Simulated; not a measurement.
composition LaCl3, cell La16Cl48, first heated far above this temperature, then brought to it [in the run: it was liquid; mean temperature 1293 K (target 1220 K)]; MD at a mean temperature of 1293 K and a mean pressure of 0.3 GPa, 1.8 ps sampled (in preparation the cell's shape was held), k-points: Γ only, no spin polarisation or spin-orbit coupling.

Prepared at the same level. The atoms began on random sites, so units and networks may differ from a laboratory melt's. Atoms moved only 0.5 Å² (mean square) in the hot stage, so mixing may be incomplete. On the run's last frame a denser k-mesh moved the forces by 0.003 eV/Å rms, the static pressure by 0.00 GPa and the free energy by 0 meV/atom, which is about how far such values are converged. Warnings of the run: stress scf threshold loose, symmetry auto disabled.

Question: What is the computed coordination of Cl (bonds up to Cl-La 3.98 Å); Kohn-Sham gap at the supercell's Γ point, along the run; first peak of g(Cl-Cl); coordination of La (bonds up to Cl-La 3.98 Å); Cl-La-Cl angle (r2SCAN)?

Answer: 
| Property | Value |
|---|---|
| coordination of Cl (bonds up to Cl-La 3.98 Å) | 2.3 (2-fold 61 %, 3-fold 33 %, 1-fold 4 %) |
| Kohn-Sham gap at the supercell's Γ point, along the run | mean 2.42 eV, spread 0.33, from 1.53 to 3.11 eV |
| first peak of g(Cl-Cl) | 3.39 Å, height 1.9 |
| coordination of La (bonds up to Cl-La 3.98 Å) | 6.9 (7-fold 50 %, 6-fold 26 %, 8-fold 21 %) |
| Cl-La-Cl angle | mean 101°, spread 31°, most frequent near 74° |
